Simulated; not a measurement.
A run for the program: R-CCSD(T)/cc-pVTZ on C2H4 (SMILES [CH]C), 2S+1 = 1, a spin state set in the input, which need not be the lowest.

Input for the program:
```yaml
crystal:
  periodic: [false, false, false]
  atoms:
    - {symbol: C, position_ang: [0.75921433, -0.41550932, 0.04138084]}
    - {symbol: C, position_ang: [-0.55691177, 0.18062125, -0.08390434]}
    - {symbol: H, position_ang: [1.48074545, 0.42276584, 0.10174390]}
    - {symbol: H, position_ang: [-0.64873037, 0.29310207, 1.03002041]}
    - {symbol: H, position_ang: [-1.36219547, -0.49428370, -0.37682812]}
    - {symbol: H, position_ang: [-0.68363504, 1.18774426, -0.49979518]}
basis:
  gaussian:
    orbitals: cc-pVTZ
magnetization: {spin_polarized: false}
correlation: {method: ccsd_t, electrons: outside_noble_gas}
scf: {omitted_lower_state_checks: [cluster_reference]}
```

Output:

```
WARN dft: RAYON_NUM_THREADS=2 ignored (pool sized by the plan → 2); use --threads N
Functional definition: HF
these checks for a lower state are left out or cut short: cluster_reference
integrals: 0.17 GiB planned
650 factors; integrals over basis functions are off by at most 1.1e-3 eV
mean field: 0.17 GiB planned
mean field evaluation 1: about -2119.7471 eV, gradient 2.1e1 eV
mean field evaluation 2: about -2119.7470 eV, gradient 2.1e1 eV
mean field evaluation 4: about -2121.2014 eV, gradient 2.4e0 eV
mean field evaluation 8: about -2121.2347 eV, gradient 1.7e-1 eV
mean field -2121.23488435 eV, -77.9539441754 hartree, gradient 9.2e-6 eV, S^2 0.000000; 0 other end points of the search recorded, 0 dependent functions left out; unrestricted orbitals would lower it
2 core orbitals not correlated
reference -2121.23488435 eV, -77.9539441754 hartree; 6, 6 occupied and 108, 108 virtual orbitals, 650 factors
second order -8.61215234 eV of doubles, -0.00000000 eV of singles
coupled cluster: 0.45 GiB planned
cycle   1  -9.18791076 eV  change   -5.8e-1 eV  update   6.6e-2
cycle   2  -9.46006487 eV  change   -2.7e-1 eV  update   2.5e-2
cycle   3  -9.51427323 eV  change   -5.4e-2 eV  update   1.3e-2
cycle   4  -9.51208365 eV  change    2.2e-3 eV  update   5.6e-3
cycle   5  -9.51326906 eV  change   -1.2e-3 eV  update   2.2e-3
cycle   6  -9.51383174 eV  change   -5.6e-4 eV  update   8.9e-4
cycle   7  -9.51395395 eV  change   -1.2e-4 eV  update   3.2e-4
cycle   8  -9.51406070 eV  change   -1.1e-4 eV  update   1.1e-4
cycle   9  -9.51405846 eV  change    2.2e-6 eV  update   5.3e-5
cycle  10  -9.51406424 eV  change   -5.8e-6 eV  update   3.2e-5
cycle  11  -9.51408221 eV  change   -1.8e-5 eV  update   2.2e-5
cycle  12  -9.51407516 eV  change    7.0e-6 eV  update   1.3e-5
cycle  13  -9.51407205 eV  change    3.1e-6 eV  update   4.8e-6
perturbative correction -0.35598899 eV, -0.0130823539 hartree
Total energy: -2131.10494539 eV, -78.3166622282 hartree
Checks for a lower state left out: cluster_reference
```

The run converged.

Cost: roughly 10 core-seconds.
